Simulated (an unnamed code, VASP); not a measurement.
# TiW3 (random alloy of the bcc W-Ti line, x = 0.25) in two plane-wave programs

Aim: how closely do two programs agree when they are given the same cell, functional and k mesh? Of the first pair: The structure shown is the start of the unnamed-code relaxation below; VASP solves that cell, so the two are compared at the walk's first step.

Method: plane waves, with VASP 6.6.1 beside it; PBE, in the unnamed code.

## (1) The structure

The cell holds 64 atoms: 48 W and 16 Ti. Its edges and angles: a = 12.805 Å, b = 12.805 Å, c = 6.402 Å, α = 90.0°, β = 90.0°, γ = 90.0°. It derives from W (bcc W-Ti), repeated 4×4×2. Bcc W-Ti: 64 atoms, 16 of 64 W sites given to Ti at random, cell and internal coordinates interpolated linearly between the end members (Vegard's rule); (so at first; earlier steps may have moved the atoms), displaced by a Gaussian of 0.02 A. Lattice constants are starting values near those of PBE.

## (2) the unnamed code: relaxation, PBE

The unnamed code runs on its default PAW (the set named soft_2) files.

The two programs are compared at the cell with which this relaxation starts, whose forces are those of its first step.

input.yaml reads:

```yaml
crystal:
  lattice:
    - [12.805, 0.0, 0.0]
    - [0.0, 12.805, 0.0]
    - [0.0, 0.0, 6.4025]
  atoms:
    - { symbol: W, position: [0.00254, 0.99904, 0.99835] }
    - { symbol: W, position: [0.12332, 0.12635, 0.24281] }
    - { symbol: W, position: [0.00273, 0.99881, 0.501] }
    - { symbol: W, position: [0.12461, 0.12728, 0.74356] }
    - { symbol: Ti, position: [0.9995, 0.2494, 0.00354] }
    - { symbol: W, position: [0.12328, 0.37473, 0.24726] }
    - { symbol: W, position: [7.0e-05, 0.25091, 0.49656] }
    - { symbol: W, position: [0.12679, 0.37641, 0.75157] }
    - { symbol: Ti, position: [0.00141, 0.49893, 0.99962] }
    - { symbol: Ti, position: [0.12354, 0.62458, 0.25166] }
    - { symbol: W, position: [0.99892, 0.49938, 0.49785] }
    - { symbol: W, position: [0.12368, 0.62395, 0.74996] }
    - { symbol: Ti, position: [0.99825, 0.75037, 0.00518] }
    - { symbol: W, position: [0.12616, 0.8747, 0.24723] }
    - { symbol: W, position: [0.99883, 0.75264, 0.50016] }
    - { symbol: Ti, position: [0.12401, 0.8753, 0.75656] }
    - { symbol: W, position: [0.25019, 0.00096, 0.00094] }
    - { symbol: W, position: [0.37445, 0.12322, 0.24891] }
    - { symbol: W, position: [0.24967, 0.00092, 0.50262] }
    - { symbol: W, position: [0.37645, 0.12545, 0.75276] }
    - { symbol: Ti, position: [0.24882, 0.25196, 0.0016] }
    - { symbol: W, position: [0.37453, 0.37576, 0.24976] }
    - { symbol: W, position: [0.25177, 0.25237, 0.50683] }
    - { symbol: W, position: [0.37282, 0.37274, 0.74842] }
    - { symbol: W, position: [0.25025, 0.50137, 0.00099] }
    - { symbol: W, position: [0.37184, 0.62452, 0.25259] }
    - { symbol: W, position: [0.25036, 0.50119, 0.49931] }
    - { symbol: Ti, position: [0.37469, 0.62529, 0.75128] }
    - { symbol: W, position: [0.25031, 0.75019, 0.9979] }
    - { symbol: W, position: [0.37559, 0.87519, 0.25353] }
    - { symbol: Ti, position: [0.25187, 0.75029, 0.49883] }
    - { symbol: W, position: [0.374, 0.87566, 0.75024] }
    - { symbol: W, position: [0.49946, 7.0e-05, 0.99806] }
    - { symbol: Ti, position: [0.62609, 0.1243, 0.25383] }
    - { symbol: W, position: [0.50063, 0.00093, 0.49658] }
    - { symbol: W, position: [0.62526, 0.12616, 0.74702] }
    - { symbol: W, position: [0.49958, 0.25005, 0.99571] }
    - { symbol: Ti, position: [0.62549, 0.37632, 0.24732] }
    - { symbol: Ti, position: [0.50055, 0.24795, 0.49988] }
    - { symbol: W, position: [0.62248, 0.37675, 0.75128] }
    - { symbol: W, position: [0.49996, 0.49879, 0.00398] }
    - { symbol: W, position: [0.62807, 0.6221, 0.25386] }
    - { symbol: W, position: [0.50254, 0.50053, 0.49625] }
    - { symbol: Ti, position: [0.62635, 0.62472, 0.74811] }
    - { symbol: W, position: [0.49808, 0.75086, 0.00248] }
    - { symbol: W, position: [0.62403, 0.87581, 0.24643] }
    - { symbol: W, position: [0.50125, 0.75007, 0.49942] }
    - { symbol: Ti, position: [0.62484, 0.87636, 0.75234] }
    - { symbol: Ti, position: [0.75083, 0.00022, 0.00024] }
    - { symbol: W, position: [0.87597, 0.12536, 0.25213] }
    - { symbol: W, position: [0.74952, 0.9962, 0.50325] }
    - { symbol: W, position: [0.87842, 0.12569, 0.74969] }
    - { symbol: W, position: [0.74979, 0.24981, 5.0e-05] }
    - { symbol: W, position: [0.87325, 0.37419, 0.24689] }
    - { symbol: W, position: [0.75039, 0.24954, 0.50155] }
    - { symbol: Ti, position: [0.87473, 0.37654, 0.75067] }
    - { symbol: W, position: [0.75342, 0.49704, 0.99798] }
    - { symbol: W, position: [0.87641, 0.62895, 0.24922] }
    - { symbol: W, position: [0.75007, 0.49965, 0.50416] }
    - { symbol: W, position: [0.87455, 0.62606, 0.749] }
    - { symbol: W, position: [0.74801, 0.75049, 0.00157] }
    - { symbol: Ti, position: [0.87702, 0.87483, 0.24807] }
    - { symbol: W, position: [0.75088, 0.75038, 0.50088] }
    - { symbol: W, position: [0.87489, 0.87681, 0.75115] }
kpoints:
  mp_grid: { grid: [2, 2, 3] }
hamiltonian:
  xc: pbe
scf:
  occupations: { method: fermi_dirac, width: 0.1 }
output:
  forces: true
relax:
  f_tol: 0.04
  max_steps: 150
  cell: {}
```

The run is started by

```
> dft run input.yaml --threads 8 --pin off --max-ram 15872MiB --backend cpu --events-out ev --progress --plain --runs-dir out
```

Numbers of over 12 decimals in the logs are rounded to 6 here.

What it wrote:

```text
Engine: dft, x86_64-unknown-linux-gnu
Pseudopotentials: kind: paw
Pseudopotential: W, paw, valence charge 14, recommended cutoff 420 eV (normal), W.paw
Pseudopotential: Ti, paw, valence charge 12, recommended cutoff 420 eV (normal), Ti.paw
Functional definition: PBE
  parameter kappa = 0.804
  parameter beta = 0.066725
  exchange = pbe_x(kappa = kappa, mu = beta*pi^2/3)
  correlation = pbe_c(beta = beta)
Crystal: 64 atoms, lattice volume = 1049.805 Å³
Basis set: ecut = 420 eV, 20469 PW (Γ), exchange–correlation on 180×180×90 points (8 copies of the dense FFT grid, shifted against one another)
Bands: 519, of which v1, the nominal top of the filled ones, is band 432 counted from 1 (431 counted from 0)
Symmetry: 1 space group operations
Space group: P1 (ITA 1), of the structure as read, at distance tolerance 1.0e-4 Å
k-points: 8 of 12 (time reversal used)
Non-local potential: W, projectors of the file, l = 0: 3, l = 1: 2, l = 2: 2, l = 3: 1
Non-local potential: Ti, projectors of the file, l = 0: 3, l = 1: 2, l = 2: 3, l = 3: 1
PAW form: soft (Blöchl's): semilocal exchange-correlation on the pseudo side does not see the compensation charge
PAW one-centre angular grid: W, 590 points (default); XC on 64 Gauss nodes
PAW one-centre angular grid: Ti, 590 points (default); XC on 64 Gauss nodes
Initial density: superposition of atomic densities (neutral atoms: chi_scale 0, normalization atom), corrected by the library's trained network
Initial wavefunctions: pseudopotential atomic-orbital guess
Functional: x = pbe(κ = 0.804, μ = 0.219515), c = pbe(β = 0.066725)
SCF iter   1: F=—  HF=-538469.930994 eV  |F-HF|=—  |Δ(HF+E_count)|=         —  Δρ=5.66e-3  dr2=1.19e0  ethr=1.77e-3  ⟨swp⟩=5.0  Hψ=15419  notcnv=0
preconditioner: auto → Kerker (q_TF=auto, 2.641 Å⁻¹)  [metal: Δε(μ)=0.002 eV  Ē_g=4.366 eV  σ=0.100 eV  W_gap=0.00  n_scr=300 (ndim 8)  ℏωp=21.5 eV  f_vac=0.000  D(μ)=55.67/eV (n_scr^D=494)]
SCF iter   2: F=—  HF=-538469.837605 eV  |F-HF|=—  |Δ(HF+E_count)|=   9.34e-2  Δρ=2.91e-3  dr2=3.45e-1  ethr=1.38e-4  ⟨swp⟩=2.6  Hψ=6936  notcnv=0
SCF iter   3: F=—  HF=-538469.804580 eV  |F-HF|=—  |Δ(HF+E_count)|=   3.30e-2  Δρ=4.22e-4  dr2=4.06e-3  ethr=3.99e-5  ⟨swp⟩=1.9  Hψ=4493  notcnv=0
SCF iter   4: F=—  HF=-538469.803872 eV  |F-HF|=—  |Δ(HF+E_count)|=   7.08e-4  Δρ=8.24e-5  dr2=1.40e-4  ethr=4.70e-7  ⟨swp⟩=2.0  Hψ=5597  notcnv=0
SCF iter   5: F=—  HF=-538469.803853 eV  |F-HF|=—  |Δ(HF+E_count)|=   1.90e-5  Δρ=2.39e-5  dr2=7.12e-6  ethr=1.62e-8  ⟨swp⟩=2.1  Hψ=5466  notcnv=0
SCF iter   6: F=—  HF=-538469.803696 eV  |F-HF|=—  |Δ(HF+E_count)|=   1.57e-4  Δρ=5.76e-6  dr2=3.21e-7  ethr=8.24e-10  ⟨swp⟩=2.0  Hψ=5978  notcnv=0
SCF iter   7: F=-538469.803696 eV  HF=-538469.803696 eV  |F-HF|=1.71e-8  |Δ(HF+E_count)|=   2.79e-8  Δρ=1.39e-6  dr2=2.59e-8  ethr=1.16e-11  ⟨swp⟩=4.1  Hψ=11918  notcnv=0
SCF 1 converged in 7 iterations: F = -538469.803696 eV  dr2 = 2.59e-8
  greatest PAW one-centre occupation: 1.000 electrons in one spin orbital (limit 2), on the W atom at site 39 (counted from 0), in its partial waves of l = 0
relax step   1: F+E_penalty+E_count = -538469.80369627 eV  Δ(F+E_penalty+E_count) = +0.000e0 eV  max|allowed force component| = 1.149e0 eV/Å  Δτ_max = 0.0000 Å  P = -4.811 GPa  Ω = 1049.805 Å³  (7 SCF iters, dr2 threshold 1.00e-7 eV, accepted)
Crystal: 64 atoms, lattice volume = 964.126 Å³
Basis set: ecut = 420 eV, 18851 PW (Γ), exchange–correlation on 180×180×90 points (8 copies of the dense FFT grid, shifted against one another)
Initial density: handed on by an earlier stage of this run
Initial wavefunctions: those handed on with the density
iter 1 solved again at ethr=1.65e-3 eV; its pass at ethr=3.10e-3 eV (dr2=1.43e1 eV) is discarded
SCF iter   1: F=—  HF=-538464.216935 eV  |F-HF|=—  |Δ(HF+E_count)|=         —  Δρ=2.28e-2  dr2=1.44e1  ethr=1.65e-3  ⟨swp⟩=2.1  Hψ=21263  notcnv=0
preconditioner: auto → Kerker (q_TF=auto, 2.679 Å⁻¹)  [metal: Δε(μ)=0.007 eV  Ē_g=4.732 eV  σ=0.100 eV  W_gap=0.02  n_scr=300 (ndim 8)  ℏωp=22.4 eV  f_vac=0.000  D(μ)=49.46/eV (n_scr^D=454)]
SCF iter   2: F=—  HF=-538463.345684 eV  |F-HF|=—  |Δ(HF+E_count)|=   8.71e-1  Δρ=1.26e-2  dr2=4.56e0  ethr=1.65e-3  ⟨swp⟩=2.4  Hψ=4634  notcnv=0  defer=3
SCF iter   3: F=—  HF=-538462.897977 eV  |F-HF|=—  |Δ(HF+E_count)|=   4.48e-1  Δρ=1.59e-3  dr2=4.81e-2  ethr=5.28e-4  ⟨swp⟩=3.9  Hψ=5489  notcnv=0  defer=13
SCF iter   4: F=—  HF=-538462.893503 eV  |F-HF|=—  |Δ(HF+E_count)|=   4.47e-3  Δρ=3.78e-4  dr2=1.88e-3  ethr=5.57e-6  ⟨swp⟩=2.0  Hψ=5939  notcnv=0  defer=15
SCF iter   5: F=—  HF=-538462.893243 eV  |F-HF|=—  |Δ(HF+E_count)|=   2.60e-4  Δρ=8.01e-5  dr2=1.12e-4  ethr=2.18e-7  ⟨swp⟩=2.1  Hψ=7175  notcnv=0  defer=15
SCF iter   6: F=-538462.893227 eV  HF=-538462.893228 eV  |F-HF|=1.43e-6  |Δ(HF+E_count)|=   1.54e-5  Δρ=1.79e-5  dr2=2.92e-6  ethr=7.41e-10  ⟨swp⟩=2.8  Hψ=13875  notcnv=0
[...]
atom  11  W      0.01054761     0.00536491    -0.00883844
  atom  12  W     -0.00180803     0.00798700     0.01810350
  atom  13  Ti    -0.00305200    -0.00627636     0.00283467
  atom  14  W     -0.00329103    -0.00964448     0.00381655
  atom  15  W     -0.00206158    -0.00758808    -0.00893129
  atom  16  Ti     0.00242119     0.00205020     0.00024036
  atom  17  W     -0.00472773     0.00820028    -0.01002574
  atom  18  W     -0.00195093    -0.00257317     0.00685567
  atom  19  W      0.00653760     0.01947326    -0.00942786
  atom  20  W     -0.00906063     0.00393312     0.01211630
  atom  21  Ti    -0.00869741    -0.00461530    -0.00518528
  atom  22  W      0.00663923     0.00853052    -0.00019779
  atom  23  W     -0.00003703    -0.00250007    -0.00466158
  atom  24  W      0.00707273     0.01175210     0.00197038
  atom  25  W     -0.00587216    -0.01242994     0.00360804
  atom  26  W      0.00562677     0.01379744     0.00285387
  atom  27  W     -0.01783378    -0.00012506     0.00149041
  atom  28  Ti     0.00701956     0.00363417    -0.00715943
  atom  29  W      0.00007431     0.00194017    -0.01568421
  atom  30  W      0.00237325    -0.01183175     0.00194344
  atom  31  Ti     0.00832582    -0.00691576     0.00957603
  atom  32  W     -0.00710965    -0.00425079    -0.00211665
  atom  33  W      0.01694958    -0.00444266    -0.00143694
  atom  34  Ti     0.00624491     0.01569373    -0.01104069
[...]
atom  57  W      0.00361073     0.01301997    -0.01576313
  atom  58  W     -0.00919096    -0.00838116     0.01251884
  atom  59  W      0.00516873     0.00774463     0.00287789
  atom  60  W     -0.00195646     0.00071364     0.00213412
  atom  61  W      0.00140471     0.01413400    -0.00413175
  atom  62  Ti     0.01144430     0.00652623    -0.01370322
  atom  63  W      0.00311368     0.00534406    -0.00247841
  atom  64  W      0.00598419     0.00095975     0.00524735
  max |Σ_I F_I| component: 3.74e-7 eV/Å
--- Stress (GPa, compression-positive) ---
        0.001337      -0.018678       0.006713
       -0.018678      -0.009250       0.006713
        0.006713       0.006713       0.019361
  P = ⅓ Tr σ = 0.0038 GPa (0.038 kbar)
--- Relaxed structure (4 steps of the walk, 3 accepted, 1 SCFs on fresh bases) ---
  F+E_penalty+E_count = -538470.91216319 eV   max|allowed force component| = 1.947e-2 eV/Å   (the final SCF, on the basis selected at the relaxed cell)
  cell:  # Å, volume = 1029.8664 Å³
    - [12.728638, -0.00903206, 0.00261357]
    - [-0.00903206, 12.723293, 0.00767013]
    - [0.00130678, 0.00383506, 6.359161]
  atoms:
    - { symbol: W, position: [-0.000628247, 1.001217, 1.000081] }
    - { symbol: W, position: [0.124668, 0.124952, 0.252440] }
    - { symbol: W, position: [0.000621309, 1.001312, 0.500245] }
    - { symbol: W, position: [0.124473, 0.122485, 0.749364] }
    - { symbol: Ti, position: [1.001713, 0.250989, 0.00136024] }
    - { symbol: W, position: [0.125689, 0.377313, 0.252072] }
    - { symbol: W, position: [0.000317926, 0.249552, 0.498904] }
    - { symbol: W, position: [0.124683, 0.375452, 0.747261] }
    - { symbol: Ti, position: [-8.853567616024416e-5, 0.500977, 0.999002] }
    - { symbol: Ti, position: [0.127096, 0.624168, 0.252552] }
    - { symbol: W, position: [1.000675, 0.499110, 0.499813] }
    - { symbol: W, position: [0.127621, 0.625976, 0.748419] }
    - { symbol: Ti, position: [0.999834, 0.747180, -0.0011975] }
    - { symbol: W, position: [0.124565, 0.875188, 0.250543] }
    - { symbol: W, position: [1.001329, 0.749686, 0.501441] }
    - { symbol: Ti, position: [0.125322, 0.875669, 0.750050] }
    - { symbol: W, position: [0.250546, 0.00217986, 0.000311546] }
    - { symbol: W, position: [0.375093, 0.123553, 0.250033] }
    - { symbol: W, position: [0.250231, 0.00031603, 0.498853] }
    - { symbol: W, position: [0.374372, 0.124982, 0.751303] }
    - { symbol: Ti, position: [0.248144, 0.249997, 0.00118985] }
    - { symbol: W, position: [0.376086, 0.376020, 0.249740] }
    - { symbol: W, position: [0.250346, 0.250462, 0.501166] }
    - { symbol: W, position: [0.374921, 0.377204, 0.750929] }
    - { symbol: W, position: [0.249559, 0.497657, 0.000220371] }
    - { symbol: W, position: [0.375876, 0.625307, 0.247820] }
    - { symbol: W, position: [0.250216, 0.499987, 0.500837] }
    - { symbol: Ti, position: [0.377727, 0.624494, 0.751897] }
    - { symbol: W, position: [0.249787, 0.750919, 1.001675] }
    - { symbol: W, position: [0.376092, 0.875171, 0.249708] }
    - { symbol: Ti, position: [0.252004, 0.750975, 0.499091] }
    - { symbol: W, position: [0.376406, 0.875078, 0.752019] }
[...]
- { symbol: Ti, position: [0.625373, 0.127077, 0.249435] }
[...]
- { symbol: Ti, position: [0.625067, 0.374902, 0.248249] }
    - { symbol: Ti, position: [0.497604, 0.249866, 0.503523] }
[...]
- { symbol: Ti, position: [0.623993, 0.626942, 0.750155] }
[...]
- { symbol: Ti, position: [0.625293, 0.873739, 0.749302] }
    - { symbol: Ti, position: [0.750492, 0.00106375, -0.00204653] }
[...]
- { symbol: W, position: [0.748951, 0.250341, 0.501476] }
    - { symbol: Ti, position: [0.873370, 0.374603, 0.747129] }
    - { symbol: W, position: [0.751431, 0.500393, 0.999565] }
    - { symbol: W, position: [0.874677, 0.626400, 0.253060] }
    - { symbol: W, position: [0.750381, 0.501070, 0.498577] }
    - { symbol: W, position: [0.872653, 0.623419, 0.748514] }
    - { symbol: W, position: [0.752508, 0.750977, 0.00014746] }
    - { symbol: Ti, position: [0.875206, 0.875073, 0.251563] }
    - { symbol: W, position: [0.750749, 0.749924, 0.498863] }
    - { symbol: W, position: [0.875720, 0.875089, 0.746383] }
```

Elapsed: 6.5 min, on 8 threads of Intel Xeon 6975P-C (Granite Rapids), shared host; peak memory 9.8 GiB.

(Continued in part 2 of 2.)

[Lines on the potential files, build, host, timing and source positions are cut from VASP's logs without a mark.]

[Logs are printed without paths, hosts, clocks, repeated set-up lines and the standing remarks that a program may print on its own settings, such as how far it seeks lower states.]

[Hosts, paths, dates, database ids (printed as entryN), source tags and the programs' standing remarks are cut or masked in the printed files.]

[VASP runs that did not converge can be left out without a line of their own.]
